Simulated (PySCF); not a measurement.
Gas-phase reaction: SiH2 + Si = 2 SiH

Energies from PySCF (xtb for GFN2), thermal terms from the rigid-rotor harmonic-oscillator model, ideal gas at 1 bar. The comparison is the NASA 1993 polynomial table, which mixes measured and estimated data. † marks an energy on the PBE0/def2-TZVP geometry and frequencies; other levels use their own. 6-31G* has spherical d functions here. Open shells (unrestricted): Si (multiplicity 3), SiH (multiplicity 2); the rest are closed-shell singlets. GFN2 has no spin-polarisation term. Spin-orbit splitting is ignored; it lowers the true energy and changes the entropy of Si, SiH. B3LYP is the form with VWN-RPA correlation. For this reaction the table lies outside the span of B3LYP, CCSD(T), M06-2X, MP2, PBE0, r2SCAN, ωB97M-V, ωB97X-V in their largest bases here; which side is off was not settled. The table's entry may be an old estimate for SiH2, SiH (not checked at source).

```json
[
 {"level": "table", "ΔH°(298 K), kJ": "58.0"},
 {"level": "B3LYP/6-31G*", "ΔH°(298 K), kJ": "14.4"},
 {"level": "B3LYP/def2-TZVP†", "ΔH°(298 K), kJ": "?"},
 {"level": "GFN2-xTB", "ΔH°(298 K), kJ": "23.3"},
 {"level": "HF/6-31G*", "ΔH°(298 K), kJ": "25.1"},
 {"level": "HF/def2-TZVP†", "ΔH°(298 K), kJ": "?"},
 {"level": "M06-2X/def2-TZVP†", "ΔH°(298 K), kJ": "15.2"},
 {"level": "PBE/def2-TZVP†", "ΔH°(298 K), kJ": "?"},
 {"level": "PBE0/def2-QZVP†", "ΔH°(298 K), kJ": "?"},
 {"level": "PBE0/def2-TZVP", "ΔH°(298 K), kJ": "14.0"},
 {"level": "r2SCAN/def2-TZVP†", "ΔH°(298 K), kJ": "14.2"},
 {"level": "LDA/def2-TZVP†", "ΔH°(298 K), kJ": "17.9"}
]
```

Task: Fill in the missing entries.

Result: 
- B3LYP/def2-TZVP†, ΔH°(298 K), kJ: 11.5
- HF/def2-TZVP†, ΔH°(298 K), kJ: 18.0
- PBE/def2-TZVP†, ΔH°(298 K), kJ: 12.8
- PBE0/def2-QZVP†, ΔH°(298 K), kJ: 13.8
